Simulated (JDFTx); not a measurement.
System: ScRu(100) (Pm-3m bulk; lattice of mp-30867, not re-optimised at this level), 1x1 cell of 5 atoms in 5 planes (Sc outermost, slab composition Sc3Ru2), area 10.23 Å² a face, 6.4 Å between the outermost planes in a cell 22.4 Å high; k mesh 6×6×1, Fermi width 0.01 Ha, no spin polarisation. Whether this polymorph is the ambient one wasn't checked. Neither spin polarisation nor a larger cell was tried.

Computed with a modified build of JDFTx: PBE, GBRV ultrasoft potentials, plane waves to 20/100 Ha. Vacuum. The outer atoms relax from bulk positions, keeping the cell's symmetry; the lattice is not PBE's own optimum in this code, and that strain can shift the moves by a few hundredths of an ångström. Input:

```
lattice \
  6.0443457014 0.0000000000 0.0000000000 \
  0.0000000000 6.0443457014 0.0000000000 \
  0.0000000000 0.0000000000 42.3298651916
coords-type Lattice
ion Ru 0.0000000000 0.0000000000 -0.0713957590 0
ion Ru 0.0000000000 0.0000000000 0.0713957590 0
ion Sc 0.5000000000 0.5000000000 -0.1427915180 1
ion Sc 0.5000000000 0.5000000000 0.0000000000 0
ion Sc 0.5000000000 0.5000000000 0.1427915180 1
ion-species pseudo/ru_pbe_v1.2.upf
ion-species pseudo/sc_pbe_v1.upf
elec-cutoff 20 100
elec-ex-corr gga-PBE
coulomb-interaction Slab 001
coulomb-truncation-embed 0 0 0
kpoint-folding 6 6 1
elec-smearing Fermi 0.01
lcao-params 10
elec-n-bands 45
electronic-scf nIterations 100 energyDiffThreshold 1e-07
ionic-minimize nIterations 10 energyDiffThreshold 1e-5 knormThreshold 4e-4
dump-name vac.$VAR
dump End State Ecomponents EigStats BandEigs Forces ElecDensity IonicPositions Fillings Kpoints Dtot
```

### Question
How far do the free atoms of the upper face move along the normal, and how much energy is released?

### Answer
Sc (atom 5) -0.11 Å (positive: outward). The free energy falls by 0.083 eV per cell, 65 mJ/m².
